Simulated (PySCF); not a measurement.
Gas-phase reaction: 2 CH3NH2 + C2H2 (acetylene) ⇌ N2H2 + C4H10 (n-butane)

Method: PySCF energies plus ideal-gas RRHO corrections (1 bar). S°(298 K) at PBE0/def2-TZVP differs from the NASA 1993 table for C4H10 (n-butane) (-9 J/mol/K); whether the harmonic model or the table's entry is off was not settled. † marks an energy on the PBE0/def2-TZVP geometry and frequencies; other levels use their own. All species are closed-shell singlets. B3LYP is the form with VWN-RPA correlation. The harmonic model lacks anharmonicity and excited electronic states, which grow with temperature; levels with a mode under 35 cm⁻¹ are left out. Internal rotation in CH3NH2, C4H10 (n-butane) is treated as a harmonic vibration of one conformer, which makes the entropy rough.

```csv
level,"ΔE electronic, kJ","ΔH°(298 K), kJ","ΔS°(298 K), J/K","ΔG°(1200 K), kJ"
B3LYP/def2-TZVP†,-113,-105,-163,95
BLYP/def2-TZVP†,-104,-96,-163,104
M06-2X/def2-TZVP†,-121,-112,-163,88
PBE/def2-SVP,-169,-162,-162,37
PBE/def2-TZVP†,-140,-132,-163,69
PBE0/def2-SVP†,-171,-163,-163,37
PBE0/def2-TZVP,-144,-136,-163,65
r2SCAN/def2-TZVP†,-139,-130,-163,70
LDA/def2-TZVP†,-168,-160,-163,40
ωB97M-V/def2-TZVP†,-134,-125,-163,75
```
ΔH° is lowest at PBE0/def2-SVP† and highest at BLYP/def2-TZVP†. No reference value is set beside these.
